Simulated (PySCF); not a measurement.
Gas-phase reaction: 4 NH₃ + C₄H₁₀ (isobutane) ⇌ 4 CH₂NH + 5 H₂

Energies from PySCF (xtb for GFN2), thermal terms from the rigid-rotor harmonic-oscillator model, ideal gas at 1 bar. † marks an energy on the PBE0/def2-TZVP geometry and frequencies; other levels use their own. 6-31G* has spherical d functions here. All species are closed-shell singlets. B3LYP is the form with VWN-RPA correlation. CH₂NH: computed as isolated molecules; such fragments, hydroxides, amides, oligomers or adducts are transient or little studied in the gas. The harmonic model lacks anharmonicity and excited electronic states, which grow with temperature; levels with a mode under 35 cm⁻¹ are left out. Internal rotation in C₄H₁₀ (isobutane) is treated as a harmonic vibration of one conformer, which makes the entropy rough.

| level | ΔE electronic, kJ | ΔH°(298 K), kJ | ΔS°(298 K), J/K | ΔG°(1000 K), kJ |
|---|---|---|---|---|
| B3LYP/6-31G* | 698 | 568 | 498 | 46 |
| BLYP/def2-TZVP† | 652 | 524 | 498 | 4 |
| GFN2-xTB | 832 | 679 | 500 | 152 |
| M06-2X/def2-TZVP† | 781 | 653 | 498 | 133 |
| PBE0/def2-SVP† | 843 | 714 | 498 | 194 |
| ωB97X-V/def2-TZVP† | 811 | 682 | 498 | 162 |
ΔH° is lowest at BLYP/def2-TZVP† and highest at PBE0/def2-SVP†. No reference value is set beside these.
